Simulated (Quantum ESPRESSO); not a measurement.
**Cs$_{2}$YTlCl$_{6}$ (changed cell): field gradients at the nuclei**

```yaml
crystal:
  lattice:
    - [0.00000, 5.80730, 5.63480]
    - [5.80730, 0.00000, 5.63480]
    - [5.80730, 5.80730, 0.00000]
  atoms:
    - { symbol: Cs, position: [0.75000, 0.75000, 0.75000] }
    - { symbol: Cs, position: [0.25000, 0.25000, 0.25000] }
    - { symbol: Y, position: [0.00000, 0.00000, 0.00000] }
    - { symbol: Tl, position: [0.50000, 0.50000, 0.50000] }
    - { symbol: Cl, position: [0.77177, 0.22823, 0.22823] }
    - { symbol: Cl, position: [0.22823, 0.77177, 0.77177] }
    - { symbol: Cl, position: [0.22823, 0.77177, 0.22823] }
    - { symbol: Cl, position: [0.77177, 0.22823, 0.77177] }
    - { symbol: Cl, position: [0.23214, 0.23214, 0.76786] }
    - { symbol: Cl, position: [0.76786, 0.76786, 0.23214] }
```
The cell was made here from a computed Materials Project entry: strained by -2 % along the cube axis and by +1 % across it, atoms relaxed (PBE without dispersion, pw.x of a modified build of Quantum ESPRESSO, symmetry kept). The parent is Cs2YTlCl6 in Fm-3m; whether this form has been observed was not checked. Stability against distortions was not tested. The run has no spin polarisation.

Convention: |Vzz| is the largest principal value, η_Q = (Vxx − Vyy)/Vzz, |C_Q| = |eQVzz/h|. Cores are frozen. Against all-electron runs on small test molecules, this scheme's |Vzz| missed by −3 to −9 % on Cl. Y, Tl had no test against all-electron runs. Spin–orbit coupling is left out, a limit on Tl.

Quadrupole moments taken as inputs (sizes, barn, from the tables of PySCF and pymatgen): ¹³³Cs 0.00343, ³⁵Cl 0.0817.

Task: What do the calculations give at each independent site (field gradients by a PBE PAW density (pw.x of Quantum ESPRESSO, JTH datasets) with the all-electron reconstruction of Petrilli and co-workers, 25 Ha, k-mesh 4×4×4 through Γ)?

Result: 
```tsv
site	site symmetry	Vzz (a.u.)	η_Q	∣C_Q∣ (MHz)
Cs (atoms 1, 2)	-4m2	under 0.02	–	under 0.016 (¹³³Cs)
Y (atom 3)	4/mmm	-0.141	0.00	–
Tl (atom 4)	4/mmm	-0.517	0.00	–
Cl1 (atoms 5, 6, 7, 8)	m2m	0.449	0.09	8.62 (³⁵Cl)
Cl2 (atoms 9, 10)	4mm	0.429	0.00	8.24 (³⁵Cl)
```
